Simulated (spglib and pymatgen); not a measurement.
```yaml
crystal:
  lattice:
    - [4.89638, 0.00000, 0.00000]
    - [0.00000, 5.56867, 0.00000]
    - [-1.71641, 0.00000, 9.17689]
  atoms:
    - { symbol: Ta, position: [0.62124, 0.25000, 0.87765] }
    - { symbol: Ta, position: [0.37876, 0.75000, 0.12235] }
    - { symbol: Ta, position: [0.21222, 0.75000, 0.62733] }
    - { symbol: Ta, position: [0.78778, 0.25000, 0.37267] }
    - { symbol: Pt, position: [0.79273, 0.75000, 0.37205] }
    - { symbol: Pt, position: [0.20727, 0.25000, 0.62795] }
    - { symbol: Pt, position: [0.29162, 0.50131, 0.37717] }
    - { symbol: Pt, position: [0.70838, 0.49869, 0.62283] }
    - { symbol: Pt, position: [0.70838, 0.00131, 0.62283] }
    - { symbol: Pt, position: [0.29162, 0.99869, 0.37717] }
    - { symbol: Pt, position: [0.87992, 0.99880, 0.12580] }
    - { symbol: Pt, position: [0.12008, 0.00120, 0.87420] }
    - { symbol: Pt, position: [0.12008, 0.49880, 0.87420] }
    - { symbol: Pt, position: [0.87992, 0.50120, 0.12580] }
    - { symbol: Pt, position: [0.39249, 0.25000, 0.12434] }
    - { symbol: Pt, position: [0.60751, 0.75000, 0.87566] }
```

### Question
Convert this structure to an XYZ file.

### Answer

```xyz
16
Lattice="4.8964 0.0000 0.0000 0.0000 5.5687 0.0000 -1.7164 0.0000 9.1769" Properties=species:S:1:pos:R:3 pbc="T T T"
Ta     1.5354     1.3922     8.0541
Ta     1.6445     4.1765     1.1228
Ta    -0.0376     4.1765     5.7569
Ta     3.2176     1.3922     3.4200
Pt     3.2429     4.1765     3.4143
Pt    -0.0629     1.3922     5.7626
Pt     0.7805     2.7916     3.4612
Pt     2.3995     2.7770     5.7156
Pt     2.3995     0.0073     5.7156
Pt     0.7805     5.5614     3.4612
Pt     4.0925     5.5620     1.1545
Pt    -0.9125     0.0067     8.0224
Pt    -0.9125     2.7777     8.0224
Pt     4.0925     2.7910     1.1545
Pt     1.7084     1.3922     1.1411
Pt     1.4716     4.1765     8.0358
```

Coordinates from mp-567638 of the Materials Project (computed, not measured). Analysis: spglib and pymatgen, 0.01 Å.
